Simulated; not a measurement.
Worked example: self-consistent single point of a sheet of SnCl₂ (3 atoms in the cell) in the unnamed code

Method of the run: PBE (plane waves, PAW; the unnamed code).

Input:

Input for the unnamed code:
```yaml
crystal:
  lattice:
    - [3.45796800, 0.00000000, 0.00000000]
    - [-1.72898400, 2.99468800, 0.00000000]
    - [0.00000000, 0.00000000, 17.29528500]
  atoms:
    - { symbol: Sn, position: [0.66666700, 0.33333300, 0.50000000] }
    - { symbol: Cl, position: [0.33333300, 0.66666700, 0.40473500] }
    - { symbol: Cl, position: [0.33333300, 0.66666700, 0.59526500] }
kpoints:
  mp_grid: { grid: [9, 9, 1] }
hamiltonian:
  xc: pbe
  pseudopotentials: { kind: paw }
scf:
  occupations: { method: cold, width: 0.0147 Ry }
output:
  forces: true
  eigenvalues: true
  stress: true
```

Output, abridged:

```
WARN the atoms were moved onto the symmetric positions of the space group found under crystal.symmetry.tolerance 1.0e-5 (fractional …
WARN basis.ecutwfc = 420 eV, the default
WARN dft: RAYON_NUM_THREADS=1 ignored (pool sized by the plan → 1); use --threads N
Pseudopotentials: kind: paw
Pseudopotential: Sn, paw, valence charge 14
Pseudopotential: Cl, paw, valence charge 7
Crystal: 3 atoms, lattice volume = 179.102 Å³
Basis set: ecut = 420 eV, 3507 PW (Γ), exchange–correlation on 48×48×240 points (8 copies of the dense FFT grid, shifted against one another)
Bands: 18, of which v1, the nominal top of the filled ones, is band 14 counted from 1 (13 counted from 0)
Symmetry: 12 space group operations
Space group: P-6m2 (ITA 187), of the structure as read, at distance tolerance 5.6e-5 Å
k-points: 12 of 81 (time reversal used)
Initial density: superposition of atomic densities (neutral atoms: chi_scale 0, normalization atom), corrected by the library's trained network
Initial wavefunctions: pseudopotential atomic-orbital guess
Eigensolver: davidson
Functional: x = pbe(κ = 0.804, μ = 0.2195149727645171), c = pbe(β = 0.06672455060314922)
SCF iter   1: F=—  HF=-8184.235260 eV  |F-HF|=—  |Δ(HF+E_count)|=         —  Δρ=2.77e-3  dr2=5.91e-2  ethr=1.77e-3  ⟨swp⟩=8.6  Hψ=1518  notcnv=0
all-band conjugate gradients solve this SCF's bands
preconditioner: auto → none
SCF iter   2: F=—  HF=-8184.223649 eV  |F-HF|=—  |Δ(HF+E_count)|=   1.16e-2  S|Δr|=   4.50e-5  Δρ=2.27e-3  dr2=2.49e-2  ethr=2.11e-4  ⟨swp⟩=2.7  Hψ=478  notcnv=0
SCF iter   3: F=—  HF=-8184.218036 eV  |F-HF|=—  |Δ(HF+E_count)|=   5.61e-3  S|Δr|=   2.61e-5  Δρ=8.86e-4  dr2=1.94e-3  ethr=8.89e-5  ⟨swp⟩=2.0  Hψ=291  notcnv=0
SCF iter   4: F=—  HF=-8184.217881 eV  |F-HF|=—  |Δ(HF+E_count)|=   1.56e-4  S|Δr|=   6.83e-6  Δρ=2.70e-4  dr2=1.73e-4  ethr=6.94e-6  ⟨swp⟩=2.1  Hψ=299  notcnv=0
SCF iter   5: F=—  HF=-8184.217969 eV  |F-HF|=—  |Δ(HF+E_count)|=   8.87e-5  S|Δr|=   2.09e-6  Δρ=7.54e-5  dr2=8.61e-6  ethr=6.19e-7  ⟨swp⟩=2.7  Hψ=389  notcnv=0
SCF iter   6: F=—  HF=-8184.218007 eV  |F-HF|=—  |Δ(HF+E_count)|=   3.74e-5  S|Δr|=   5.62e-7  Δρ=2.05e-5  dr2=6.85e-7  ethr=3.08e-8  ⟨swp⟩=2.3  Hψ=389  notcnv=0
SCF iter   7: F=-8184.218006 eV  HF=-8184.218006 eV  |F-HF|=2.05e-8  |Δ(HF+E_count)|=   3.26e-7  S|Δr|=   2.11e-7  Δρ=6.26e-6  dr2=7.99e-8  ethr=3.57e-10  ⟨swp⟩=11.4  Hψ=1279  notcnv=0
Mixer restart at iter 7: flushing history
SCF iter   8: F=—  HF=-8184.218007 eV  |F-HF|=—  |Δ(HF+E_count)|=         —  Δρ=9.15e-7  dr2=2.17e-9  ethr=2.85e-10  ⟨swp⟩=2.0  Hψ=385  notcnv=0
SCF iter   9: F=-8184.218007 eV  HF=-8184.218007 eV  |F-HF|=1.36e-11  |Δ(HF+E_count)|=  3.81e-10  S|Δr|=  1.16e-10  Δρ=6.09e-7  dr2=1.33e-9  ethr=7.75e-12  ⟨swp⟩=5.2  Hψ=811  notcnv=0
SCF 1 converged in 9 iterations: F = -8184.218007 eV  dr2 = 1.33e-9
SCF converged after 9 iterations
Stability not checked (fill_not_monotonic)
Free energy (F): -8184.218007 eV
F+E_penalty+E_count: -8184.218007 eV  (lagrangian_ev)
Harris-Foulkes:  -8184.218007 eV  (|F-HF|=1.36e-11)
Internal energy: -8184.218007 eV  (E = F + TS)
E sigma→0 (E₀):  -8184.218007 eV
Fermi energy:    0.094675 eV
Smearing:        width narrowed from 0.2000 eV (input) to 0.1670 eV after iteration 7, whose occupations did not sum to the number of electrons (Fermi level in …
Step filling:    the computed levels leave a gap of 1.2630 eV = 7.6 smearing widths
--- Per-component energies (eV) ---
  E_band       = -355.658896
  E_kinetic    = 518.507406
  E_local      = -12195.757274  (includes V_loc(G=0)·N_el)
  E_nonlocal   = 24.976062
  E_hartree    = 5991.841446
  E_xc         = -602.552886
  E_vxc        = -347.047207  (∫ρ·V_xc dr)
  E_paw        = -5449.544794  (= ΣΔE_a)
  E_vpaw       = -340.018790  (= ΣTr[D̂ρ^β])
  E_aug_tail   = 0.000184  (compensation charges beyond the density's cutoff)
  E_ewald      = 3528.311849
  E_smearing   = 0.000000  (= −TS)
  E_closure    = 0.000000  (closes the sum)
  E_count      = -0.000000  (occupations off the electron count; not in F)
  Σ components = -8184.218007   (vs F -8184.218007, Δ=0.00e0)
--- Forces (eV/Å), atoms counted from 1 ---
  atom   1  Sn     0.00000000     0.00000000     0.00000000
  atom   2  Cl     0.00000000     0.00000000    -3.13657704
  atom   3  Cl    -0.00000000     0.00000000     3.13657704
  max |Σ_I F_I| component: 6.66e-16 eV/Å
--- Stress (GPa, compression-positive) ---
        8.617833       0.000000      -0.000000
       -0.000000       8.617833      -0.000000
       -0.000000      -0.000000       9.246216
  P = ⅓ Tr σ = 8.8273 GPa (88.273 kbar)
  The stress holds the Pulay correction. Without it, at fixed plane waves, as pw.x and ABINIT print it: P = 8.8116 GPa
--- Band table (eV; the first three rows and the last of 12) ---
  k-point 0: bands = ["-22.0630", "-22.0630", "-22.0126", "-21.9608", "-21.9608", "-17.7736", "-16.9127", "-8.9244", "-4.7992", "-3.6984", "-3.6984", "-3.3122", "-3.3122", "-1.4527", "2.7191", "4.4090", "4.5459", "4.5459"]
  k-point 1: bands = ["-22.0703", "-22.0480", "-22.0031", "-21.9802", "-21.9634", "-17.6639", "-16.8179", "-8.8659", "-4.7452", "-4.3812", "-3.8495", "-3.7881", "-3.3778", "-1.0398", "3.2474", "3.6413", "4.6114", "4.6189"]
  k-point 2: bands = ["-22.0910", "-22.0273", "-22.0097", "-21.9772", "-21.9700", "-17.3648", "-16.5693", "-8.7543", "-5.5185", "-5.0600", "-4.2878", "-4.2021", "-3.5362", "-0.6941", "2.2376", "4.0356", "4.5939", "5.0370"]
  k-point 11: bands = ["-22.1012", "-22.0576", "-22.0168", "-21.9905", "-21.9296", "-16.4826", "-15.9121", "-8.6305", "-6.8139", "-6.1608", "-6.0637", "-5.1404", "-3.7305", "-0.8904", "0.5880", "4.4013", "5.0322", "7.6268"]
```

The run converged in 9 iterations.

The starting cell was generated: these elements placed on a structure prototype, without a prior relaxation; it need not be a known phase or ordering of this composition. Forces in this geometry exceed 1 eV/Å.
